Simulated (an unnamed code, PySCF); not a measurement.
System: SiF, net charge 1, singlet state. 
Geometry from a B3LYP-D3(BJ)/def2-TZVP (unnamed code) optimisation:
```xyz
2

Si     0.0000     0.0000    -0.6035
F      0.0000     0.0000     0.9388
```
Charge +1, spin multiplicity 1.

Total electronic energies in hartree. Valence correlation only, unless marked. Spin-orbit coupling is left out. Non-relativistic unless marked X2C. FCI takes restricted orbitals. Basis-set limits of correlation are two-point, X^-3; Hartree-Fock from the larger set (for Q and 5 zeta extrapolated as (X+1)exp(-9√X)).

```
level                                        program  energy (Eh)
------------------------------------  --------------  -----------
HF/aug-cc-pV(Q+d)Z                           unnamed   -388.17355
HF/def2-QZVPPD                               unnamed   -388.17539
TPSS-D3(BJ)/def2-TZVPD                 PySCF + dftd3   -389.11354
PW6B95/def2-TZVPD                              PySCF   -389.45493
CAM-B3LYP-D4/def2-TZVPD              unnamed + dftd4   -389.07825
MP2/CBS(cc-pV(T+d)Z,cc-pV(Q+d)Z)             unnamed    -388.5424
RI-MP2/def2-TZVPPD                           unnamed   -388.48289
SCS-MP2/6-31G                                unnamed   -388.17752
SCS-MP2/cc-pV(D+d)Z                          unnamed   -388.34791
CCSD/def2-QZVPPD                             unnamed   -388.53087
CCSD/CBS(def2-TZVPP,def2-QZVPP)              unnamed    -388.5493
X2C-CCSD(T)/cc-pVTZ-DK                       unnamed   -389.18879
FCI/STO-3G                                   unnamed   -383.53483
FCI/6-31G                                    unnamed   -388.19286
CCSD(T)/CBS(cc-pV(Q+d)Z,cc-pV(5+d)Z)         unnamed    -388.5659
```

Totals of different functionals don't rank their quality; only differences between species are comparable.
